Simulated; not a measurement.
CH3Si, SMILES [CH]=[SiH2], multiplicity 2.

The structure is a stationary point at PBE0-D3(BJ)/def2-TZVP. The isomer is the one that the SMILES or the coordinates give; other isomers of the formula were not compared.

Two levels are set side by side: PBE/def2-TZVPD and PBE0/def2-TZVPD. Energy differences of separate SCF runs at the same geometry; the states with an electron removed or added have multiplicity 3 and 1. Differences are taken from unrounded values.

```json
[
 {"quantity": "vertical ionisation energy (eV)", "PBE0": "8.78"},
 {"quantity": "vertical electron affinity (eV)", "PBE0": "0.71"}
]
```

**Question.** What does PBE give, and how far is it from PBE0? (An estimate is asked for; the answer gives what the named calculation found.)

**Answer.** 
```csv
quantity,PBE,PBE minus PBE0
vertical ionisation energy (eV),8.94,0.16
vertical electron affinity (eV),0.85,0.14
```
